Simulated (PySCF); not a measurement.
Gas-phase reaction: AlH3.NH3 + 3 Cl2 + 4 AlCl → AlCl2NH2 + 4 AlHCl2

Energies from PySCF, thermal terms from the rigid-rotor harmonic-oscillator model, ideal gas at 1 bar. † marks an energy on the PBE0/def2-TZVP geometry and frequencies. MP2 and CCSD(T) freeze the core. All species are closed-shell singlets. Adducts (AlH3.NH3) have no counterpoise correction, and HF, PBE, BLYP, B3LYP and PBE0 lack dispersion. AlH3.NH3, AlCl2NH2, AlHCl2: computed as isolated molecules; such fragments, hydroxides, amides, oligomers or adducts are transient or little studied in the gas. MP2 isn't extrapolated to the basis-set limit. CCSD(T) isn't extrapolated to the basis-set limit.

MP2/def2-SVP† gives ΔH°(298 K) = -1833 kJ.

### Question
What do PBE0/def2-SVP†, LDA/def2-TZVP†, CCSD(T)/def2-SVP† give?

### Answer
PBE0/def2-SVP†: -1731 kJ; LDA/def2-TZVP†: -1637 kJ; CCSD(T)/def2-SVP†: -1707 kJ. For scale, ΔH°(298 K) is -1833 kJ at this level, -1650 kJ at ωB97M-V/def2-TZVP†, and runs from -1973 to -1521 kJ over the 20 levels computed.
